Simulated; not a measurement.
# Si on Zr(0001): change of the work function, part 3 of 4

Wanted: Δφ(θ) for Si/Zr(0001), starting from the fcc site.

Plane-wave DFT, PBE, built-in PAW.

So far, work function, upper face (eV): step 2 (the clean slab) 4.17; step 3 (37 atoms, coverage 0.111 ML, cell 3x3) 4.42.

**4. The covered slab, k-mesh 6×6×1, coverage 0.25 ML**

System of this step: Si/Zr(0001). The cell holds 17 atoms: 16 Zr and 1 Si. Cell: a = 6.460 Å, b = 6.460 Å, c = 27.965 Å, α = 90.0°, β = 90.0°, γ = 60.0°. Vacuum lies along c.

Another coverage, to see how the dipoles act on each other as their distance changes.

input.yaml

```yaml
crystal:
  lattice:
    - [6.46, 0.0, 0.0]
    - [3.23, 5.5945241084, 0.0]
    - [0.0, 0.0, 27.9649879883]
  atoms:
    - { symbol: Zr, position: [0.3333333333, 0.3333333333, 0.3218309982] }
    - { symbol: Zr, position: [0.0, 0.0, 0.4138279982] }
    - { symbol: Zr, position: [0.3333333333, 0.3333333333, 0.5093854859] }
    - { symbol: Zr, position: [0.0, 0.0, 0.5966251183] }
    - { symbol: Zr, position: [0.3333333333, 0.8333333333, 0.3218309982] }
    - { symbol: Zr, position: [0.0, 0.5, 0.4138279982] }
    - { symbol: Zr, position: [0.3333333333, 0.8333333333, 0.5093854859] }
    - { symbol: Zr, position: [0.0, 0.5, 0.5966251183] }
    - { symbol: Zr, position: [0.8333333333, 0.3333333333, 0.3218309982] }
    - { symbol: Zr, position: [0.5, 0.0, 0.4138279982] }
    - { symbol: Zr, position: [0.8333333333, 0.3333333333, 0.5093854859] }
    - { symbol: Zr, position: [0.5, 0.0, 0.5966251183] }
    - { symbol: Zr, position: [0.8333333333, 0.8333333333, 0.3218309982] }
    - { symbol: Zr, position: [0.5, 0.5, 0.4138279982] }
    - { symbol: Zr, position: [0.8333333333, 0.8333333333, 0.5093854859] }
    - { symbol: Zr, position: [0.5, 0.5, 0.5966251183] }
    - { symbol: Si, position: [0.1666666667, 0.1666666667, 0.6781690018] }
kpoints:
  mp_grid: { grid: [6, 6, 1] }
hamiltonian:
  xc: pbe
scf:
  occupations: { method: fermi_dirac, width: 0.1 }
  convergence: { dr2_threshold: 1.0e-08 }
efield:
  axis: 3
  dipole_correction: true
  ramp_position: 0.97
  ramp_width: 0.06
relax:
  f_tol: 0.02
  max_steps: 60
  constraints: [{ sites: [0, 1, 4, 5, 8, 9, 12, 13] }]
output:
  dos: { projected: true, e_range: [-8, 4] }
  write_potential: true
  write_density: true
  volumetric_format: npy
  elf: true
```

Launch:

```sh
$ dft run input.yaml --threads 4 --pin off --max-ram 16384MiB --backend cpu --events-out ev --progress --plain --runs-dir out
```

Numbers of over 12 decimals in the logs are rounded to 6 here.

The program printed:

```text
[...]
Crystal: 17 atoms, lattice volume = 1010.672 Å³
Basis set: ecut = 420 eV, 19713 PW (Γ), exchange–correlation on 90×90×384 points (8 copies of the dense FFT grid, shifted against one another)
Bands: 118, of which v1, the nominal top of the filled ones, is band 98 counted from 1 (97 counted from 0)
Symmetry: 6 space group operations
[...]
k-points: 7 of 36 (time reversal used)
[...]
SCF iter   1: F=—  HF=-67569.864832 eV  |F-HF|=—  |Δ(HF+E_count)|=         —  Δρ=4.53e-3  dr2=2.20e0  ethr=1.77e-3  p=-0.192 e·Å  D=-3.43e-2 V/Å  ΔV_dip=0.96 eV  dr2_dipole=1.98e-1  V_vac-E_F(+/−)=5.05/4.09 eV  ⟨swp⟩=9.6  Hψ=4082  notcnv=0
[...]
SCF iter   9: F=-67569.815815 eV  HF=-67569.815815 eV  |F-HF|=8.88e-10  |Δ(HF+E_count)|=   2.05e-8  Δρ=4.26e-7  dr2=4.55e-9  ethr=5.10e-12  p=-0.158 e·Å  D=-2.83e-2 V/Å  ΔV_dip=0.79 eV  dr2_dipole=2.67e-10  V_vac-E_F(+/−)=4.96/4.17 eV  ⟨swp⟩=8.4  Hψ=6690  notcnv=0
SCF 1 converged in 9 iterations: F = -67569.815815 eV  dr2 = 4.55e-9
[...]
relax step   1: F+E_penalty+E_count = -67569.81581459 eV  Δ(F+E_penalty+E_count) = +0.000e0 eV  max|allowed force component| = 1.804e0 eV/Å  Δτ_max = 0.0000 Å  (9 SCF iters, accepted)
[...]
SCF iter  10: F=-67570.244536 eV  HF=-67570.244536 eV  |F-HF|=6.84e-10  |Δ(HF+E_count)|=   1.40e-8  Δρ=2.88e-7  dr2=1.81e-9  ethr=5.10e-12  p=-0.137 e·Å  D=-2.46e-2 V/Å  ΔV_dip=0.69 eV  dr2_dipole=3.49e-12  V_vac-E_F(+/−)=4.86/4.17 eV  ⟨swp⟩=9.4  Hψ=5976  notcnv=0
SCF 2 converged in 10 iterations: F = -67570.244536 eV  dr2 = 1.81e-9
[...]
relax step   2: F+E_penalty+E_count = -67570.24453616 eV  Δ(F+E_penalty+E_count) = -4.287e-1 eV  max|allowed force component| = 7.720e-1 eV/Å  Δτ_max = 0.1948 Å  (10 SCF iters, accepted)
[...]
SCF iter   1: F=—  HF=-67570.365677 eV  |F-HF|=—  |Δ(HF+E_count)|=         —  Δρ=3.05e-3  dr2=1.69e0  ethr=7.07e-4  p=-0.137 e·Å  D=-2.46e-2 V/Å  ΔV_dip=0.69 eV  dr2_dipole=5.91e-1  V_vac-E_F(+/−)=4.89/4.20 eV  ⟨swp⟩=1.4  Hψ=2465  notcnv=0
[...]
eigensolver tolerance schedule calibrated: the retry pair's looser diagonalisation under-reported the residual by θ = 0.18 (0.28/decade); ethr = c·dr2/N_el runs at the constant in force after the calibration composes with the one it found (an armed cap, an earlier calibration), c = 1.2e-2
[...]
SCF iter   2: F=—  HF=-67570.325365 eV  |F-HF|=—  |Δ(HF+E_count)|=   4.03e-2  Δρ=1.44e-3  dr2=4.85e-2  ethr=1.08e-4  p=-0.116 e·Å  D=-2.07e-2 V/Å  ΔV_dip=0.58 eV  dr2_dipole=9.42e-5  V_vac-E_F(+/−)=4.76/4.18 eV  ⟨swp⟩=2.0  Hψ=1198  notcnv=0
[...]
SCF iter   9: F=-67570.317691 eV  HF=-67570.317691 eV  |F-HF|=1.08e-9  |Δ(HF+E_count)|=   2.44e-8  Δρ=2.74e-7  dr2=3.23e-9  ethr=1.00e-12  p=-0.120 e·Å  D=-2.15e-2 V/Å  ΔV_dip=0.60 eV  dr2_dipole=3.84e-10  V_vac-E_F(+/−)=4.78/4.18 eV  ⟨swp⟩=10.3  Hψ=6014  notcnv=0
SCF 3 converged in 9 iterations: F = -67570.317691 eV  dr2 = 3.23e-9
relax step   3: F+E_penalty+E_count = -67570.31769064 eV  Δ(F+E_penalty+E_count) = -7.315e-2 eV  max|allowed force component| = 2.994e-1 eV/Å  Δτ_max = 0.1985 Å  (9 SCF iters, accepted)
[...]
relax step   4: F+E_penalty+E_count = -67570.33251297 eV  Δ(F+E_penalty+E_count) = -1.482e-2 eV  max|allowed force component| = 7.568e-2 eV/Å  Δτ_max = 0.0521 Å  (9 SCF iters, accepted)
[...]
relax step   5: F+E_penalty+E_count = -67570.33320204 eV  Δ(F+E_penalty+E_count) = -6.891e-4 eV  max|allowed force component| = 2.344e-2 eV/Å  Δτ_max = 0.0259 Å  (8 SCF iters, accepted)
SCF iter   1: F=—  HF=-67570.334881 eV  |F-HF|=—  |Δ(HF+E_count)|=         —  Δρ=4.89e-4  dr2=3.59e-2  ethr=1.10e-4  p=-0.121 e·Å  D=-2.16e-2 V/Å  ΔV_dip=0.60 eV  dr2_dipole=2.29e-3  V_vac-E_F(+/−)=4.79/4.18 eV  ⟨swp⟩=2.0  Hψ=1277  notcnv=0
[...]
SCF iter   7: F=-67570.333749 eV  HF=-67570.333749 eV  |F-HF|=2.84e-9  |Δ(HF+E_count)|=   2.83e-8  Δρ=4.43e-7  dr2=5.15e-9  ethr=5.10e-12  p=-0.121 e·Å  D=-2.16e-2 V/Å  ΔV_dip=0.60 eV  dr2_dipole=3.36e-10  V_vac-E_F(+/−)=4.78/4.18 eV  ⟨swp⟩=10.3  Hψ=6150  notcnv=0
SCF 6 converged in 7 iterations: F = -67570.333749 eV  dr2 = 5.15e-9
relax step   6: F+E_penalty+E_count = -67570.33374870 eV  Δ(F+E_penalty+E_count) = -5.467e-4 eV  max|allowed force component| = 2.067e-3 eV/Å  Δτ_max = 0.0132 Å  (7 SCF iters, accepted)
[...]
SCF converged after 7 iterations
Free energy (F): -67570.333749 eV
[...]
Internal energy: -67569.501166 eV  (E = F + TS)
E sigma→0 (E₀):  -67569.917457 eV
Entropy (-TS):   -0.832583 eV (-48.975 meV/atom)
Fermi energy:    2.602654 eV
Dipole field:    D = -0.021594 V/Å  (p = -0.120612 e·Å, saw-weighted, corrected)
Work function:   Φ+ = 4.7837 eV   Φ− = 4.1798 eV
[...]
--- Forces (eV/Å), atoms counted from 1 ---
  atom   1  Zr    -0.02006515    -0.01158462     0.43779563
  atom   2  Zr     0.02682636     0.01548821    -0.48623271
  atom   3  Zr     0.00178992     0.00103341    -0.00160959
  atom   4  Zr     0.00040663     0.00023477     0.00159232
  atom   5  Zr     0.00000000     0.02316924     0.43779563
  atom   6  Zr    -0.00000000    -0.03097642    -0.48623271
  atom   7  Zr    -0.00000000    -0.00206682    -0.00160959
  atom   8  Zr    -0.00000000    -0.00046954     0.00159232
  atom   9  Zr     0.02006515    -0.01158462     0.43779563
  atom  10  Zr    -0.02682636     0.01548821    -0.48623271
  atom  11  Zr    -0.00178992     0.00103341    -0.00160959
  atom  12  Zr    -0.00040663     0.00023477     0.00159232
  atom  13  Zr     0.00000000    -0.00000000     0.43064085
  atom  14  Zr    -0.00000000     0.00000000    -0.28563703
  atom  15  Zr    -0.00000000    -0.00000000     0.00160183
  atom  16  Zr     0.00000000    -0.00000000     0.00015113
  atom  17  Si    -0.00000000    -0.00000000    -0.00139772
  max |Σ_I F_I| component: 3.97e-6 eV/Å
--- Band table (eV; the first three rows and the last of 7) ---
  k-point 0: bands = [... 94 lower, 2.8682, 2.8682, 2.9990, 3.1320, 3.2179, 3.3026, 3.3026, 3.4692, ... 16 higher]
  k-point 1: bands = [... 94 lower, 2.8400, 2.8415, 2.8816, 2.9127, 3.0351, 3.0800, 3.1177, 3.2176, ... 16 higher]
  k-point 2: bands = [... 94 lower, 2.4174, 2.5865, 2.5950, 2.6110, 2.7062, 2.7761, 2.8164, 2.8478, ... 16 higher]
  k-point 6: bands = [... 94 lower, 2.0276, 2.1494, 2.1809, 2.2190, 2.2536, 2.2541, 2.5787, 2.6465, ... 16 higher]
--- Relaxed structure (6 steps of the walk, 6 accepted, 0 SCFs on fresh bases) ---
  F+E_penalty+E_count = -67570.33374870 eV   max|allowed force component| = 2.067e-3 eV/Å
  atoms:
    - { symbol: Zr, position: [0.333333, 0.333333, 0.321831] }
    - { symbol: Zr, position: [2.66671216701714e-17, 2.66671216701714e-17, 0.4138279982] }
    - { symbol: Zr, position: [0.336703, 0.336703, 0.509610] }
    - { symbol: Zr, position: [-0.0016332, -0.0016332, 0.596950] }
    - { symbol: Zr, position: [0.333333, 0.833333, 0.321831] }
    - { symbol: Zr, position: [0.0, 0.5, 0.4138279982] }
    - { symbol: Zr, position: [0.336703, 0.826595, 0.509610] }
    - { symbol: Zr, position: [-0.0016332, 0.503266, 0.596950] }
    - { symbol: Zr, position: [0.833333, 0.333333, 0.321831] }
    - { symbol: Zr, position: [0.5, 2.66671216701714e-17, 0.4138279982] }
    - { symbol: Zr, position: [0.826595, 0.336703, 0.509610] }
    - { symbol: Zr, position: [0.503266, -0.0016332, 0.596950] }
    - { symbol: Zr, position: [0.833333, 0.833333, 0.321831] }
    - { symbol: Zr, position: [0.500000, 0.5, 0.4138279982] }
    - { symbol: Zr, position: [0.833333, 0.833333, 0.505447] }
    - { symbol: Zr, position: [0.500000, 0.5, 0.604089] }
    - { symbol: Si, position: [0.166667, 0.166667, 0.663765] }
```

Elapsed: 2.7 min, on 4 threads of Arm Neoverse V1, shared host; peak memory 2.8 GiB; 11 min of CPU time.

Step by step:

```
step  energy less that of the first step (eV)  largest force component (eV/Å)
   1                                   0.0000                          1.8041
   2                                  -0.4287                          0.7720
   3                                  -0.5019                          0.2994
   4                                  -0.5167                          0.0757
   5                                  -0.5174                          0.0234
   6                                  -0.5179                          0.0021
```

Forces are held to the 6 operations that the run works with; a distortion that breaks them can't arise in this run.

The atoms that moved most (Å):

```
atom      dx      dy      dz  length
Si17   0.000   0.000  -0.403   0.403
Zr16   0.000   0.000   0.209   0.209
Zr15   0.000   0.000  -0.110   0.110
 Zr3   0.033   0.019   0.006   0.038
 Zr7   0.000  -0.038   0.006   0.038
Zr11  -0.033   0.019   0.006   0.038
 Zr8   0.000   0.018   0.009   0.020
Zr12   0.016  -0.009   0.009   0.020
```

The relaxed structure:

```
Zr Si
1.0
     6.46000    0.00000    0.00000
     3.23000    5.59452    0.00000
     0.00000    0.00000   27.96499
Zr Si
16 1
Direct
  0.33333 0.33333 0.32183
  0.00000 0.00000 0.41383
  0.33670 0.33670 0.50961
  0.99837 0.99837 0.59695
  0.33333 0.83333 0.32183
  0.00000 0.50000 0.41383
  0.33670 0.82659 0.50961
  0.99837 0.50327 0.59695
  0.83333 0.33333 0.32183
  0.50000 0.00000 0.41383
  0.82659 0.33670 0.50961
  0.50327 0.99837 0.59695
  0.83333 0.83333 0.32183
  0.50000 0.50000 0.41383
  0.83333 0.83333 0.50545
  0.50000 0.50000 0.60409
  0.16667 0.16667 0.66376
```

Numbers from this step:

```
energy at zero smearing        : -67569.9175 eV
work function, upper face      : 4.784 eV
work function, lower face      : 4.180 eV
dipole along the normal        : -0.1206 e·Å
step between the vacuum levels : 0.6039 eV
```

The density of states has structure finer than the step of the table below, so its rows give means over 0.25 eV, whole bins alone (the curve runs from -8 to 1.02 eV). Peaks (eV: height): -6.650: 40.3, -2.740: 49.8, -0.870: 38.4, -0.750: 48.7, -0.300: 42.9, 0.240: 53.5, 0.870: 57.2.

Density of states against energy, zero at the Fermi level; means over each step:

energy (eV), density of states (states/eV a cell) and a bar:
```
    -7.00        0.0 
    -6.75        9.0 ########
    -6.50        0.4 
    -6.25        0.0 
    -6.00        0.0 
    -5.75        0.0 
    -5.50        0.0 
    -5.25        0.0 
    -5.00        0.9 #
    -4.75        1.2 #
    -4.50        1.3 #
    -4.25        1.4 #
    -4.00        3.3 ###
    -3.75        2.6 ##
    -3.50        3.2 ###
    -3.25        5.4 #####
    -3.00        4.6 ####
    -2.75       15.8 ##############
    -2.50       15.7 ##############
    -2.25       20.5 ##################
    -2.00       23.2 #####################
    -1.75       17.3 ################
    -1.50       17.6 ################
    -1.25       23.0 #####################
    -1.00       22.4 ####################
    -0.75       23.2 #####################
    -0.50       19.9 ##################
    -0.25       26.4 ########################
     0.00       23.0 #####################
     0.25       33.2 ##############################
     0.50       28.0 #########################
     0.75       28.1 #########################
```

Projected DOS per atom over height of the atomic layer and energy from the Fermi level. Layers: Zr4 Zr4 Zr4 Zr4 Si from below.

Ten even steps from '_' (0.00 states/eV) to '@' (2.97 states/eV), each cell a mean:
```
**++++++..
##====**::
**----==::
++----==++
++++====--
==--==++++
::------::
==++==--::
::--==::..
........__
__....____
__________
__________
__________
__________
__________
__________
__________
______..@@
________..
__________
__________
```
Columns: height of the atomic layer (Å) from 9 to 18.6 (not evenly spaced); rows upwards: energy from the Fermi level (eV) from -7.96 to 0.945.

Valence density in the ca plane at fractional y = 0.000, with atoms of Zr within 0.2 Å of it. It is the smooth field of the valence electrons, not physical close to the nuclei.

Values in e/Å³, 9 rows by 16 columns, each cell a mean:
```
0.2 1.9 2.4 0.2 0.2 0.2 1.5 2.7 0.2 0.0 0.0 0.0 0.0 0.0 0.0 0.0
0.2 0.3 0.3 0.2 0.4 0.2 0.3 0.4 0.1 0.0 0.0 0.0 0.0 0.0 0.0 0.0
0.2 0.2 0.2 0.2 0.5 0.2 0.2 0.2 0.1 0.0 0.0 0.0 0.0 0.0 0.0 0.0
0.2 1.4 1.8 0.2 0.2 0.2 1.1 2.2 0.2 0.0 0.0 0.0 0.0 0.0 0.0 0.0
0.2 2.5 3.0 0.3 0.2 0.2 2.0 3.3 0.3 0.1 0.0 0.0 0.0 0.0 0.0 0.0
0.2 0.8 1.1 0.2 0.2 0.2 0.6 1.2 0.3 0.2 0.0 0.0 0.0 0.0 0.0 0.0
0.2 0.2 0.2 0.2 0.4 0.3 0.2 0.2 0.3 0.3 0.1 0.0 0.0 0.0 0.0 0.0
0.2 0.5 0.6 0.2 0.3 0.2 0.4 0.7 0.3 0.2 0.0 0.0 0.0 0.0 0.0 0.0
0.2 2.3 2.8 0.2 0.2 0.2 1.8 3.1 0.3 0.1 0.0 0.0 0.0 0.0 0.0 0.0
```
Columns run along c (16.0 Å, from fractional 0.35 to 0.92 of the cell), rows up along a (6.5 Å). Atoms in or near the plane, at fractional coordinates: Zr at (0.41, 0.00), Zr at (0.60, 0.00), Zr at (0.41, 0.50), Zr at (0.60, 0.50).

ELF in the ca plane at fractional y = 0.000, with atoms of Zr within 0.2 Å of it. It is the smooth field of the valence electrons, not physical close to the nuclei.

Ten even steps from '0' (0.00) to '9' (0.87), each cell a mean:
```
64268578325666762685694111211000000000000000
43237885223223442378862000000000000000000000
22322322232122123123321111000000000000000000
12443223431244223322234431000000000000000000
12442223431244223322234431000000000000000000
23322332232122223223321111000000000000000000
43237885223323442378862001000000000000000000
64268578325666752685694111221000000000000000
74278258426777862683494124543210000000000000
54258887325445652488873367776421000000000000
23224653233222232246533689987642100000000000
12332212332123223322236899998752100000000000
12443223541244213432358999999753100000000000
12332212332123223322236899998752100000000000
23224653133212232246533689987642100000000000
54258887325545652488873367776421000000000000
74278258426778862683495124543210000000000000
```
Columns run along c (16.0 Å, from fractional 0.35 to 0.92 of the cell), rows up along a (6.5 Å). Atoms in or near the plane, at fractional coordinates: Zr at (0.41, 0.00), Zr at (0.60, 0.00), Zr at (0.41, 0.50), Zr at (0.60, 0.50).

Electrostatic potential energy in the ca plane at fractional y = 0.000, with atoms of Zr within 0.2 Å of it. With pseudopotentials it is smooth inside the atoms' cores, unlike the true potential.

Ten even steps from '0' (-63 eV) to '9' (7 eV), each cell a mean:
```
99851003799999998510027899999999999999999999
99875236899989998752358999999999999999999999
89988778999888899887789999999999999999999999
89999999998777899998899999999999999999999999
89999999998777899998899999999999999999999999
89988778999888899887789999999999999999999999
99874236899989998742358999999999999999999999
99851003799999998610027899999999999999999999
99850002799999998500017899999999999999999999
99862014799999998631147999999999999999999999
99986567899988899875678999999999999999999999
89998889999877889988899888999999999999999999
89999999999877889999999888899999999999999999
89998889999877889988899888999999999999999999
99986567899988899875678999999999999999999999
99862014799999998630147999999999999999999999
99850002789999998500016899999999999999999999
```
Columns run along c (16.0 Å, from fractional 0.35 to 0.92 of the cell; values clipped at the 3rd and 97th percentile), rows up along a (6.5 Å). Atoms in or near the plane, at fractional coordinates: Zr at (0.41, 0.00), Zr at (0.60, 0.00), Zr at (0.41, 0.50), Zr at (0.60, 0.50).

The relaxation took 6 steps and lowered the energy by 0.52 eV; the largest force on the free atoms ends at 0.0021 eV/Å.

By hand: a sheet of dipoles makes a step −p/(ε₀A) in the electron's potential. With e/ε₀ = 180.95 V·Å, p = -0.1206 e·Å and A = 36.14 Å², that is −180.95 × (-0.1206) / 36.14 = +0.604 eV, and the two vacuum levels of the run differ by +0.604 eV.

The covered face has 4.78 eV, +0.62 eV against the clean one; the bare back face has moved by +0.00 eV, a measure of how thin the slab is.

(Part 3 of 4 ends here.)

[Logs are printed without paths, hosts, clocks, repeated set-up lines and the standing remarks that a program may print on its own settings, such as how far it seeks lower states.]

[Hosts, paths, dates, database ids (printed as entryN), source tags and the programs' standing remarks are cut or masked in the printed files.]

[Maps of the electrostatic potential energy from the program leave out the sawtooth potential of an applied field or a dipole correction, so their vacuum need not be flat; planar profiles and work functions include it.]

[The density of states shown here was stored with 400 of the rows of the run's finer table, so its peaks can read low, often by over a quarter, or be missed, and its means over a window can be off by a tenth or more.]
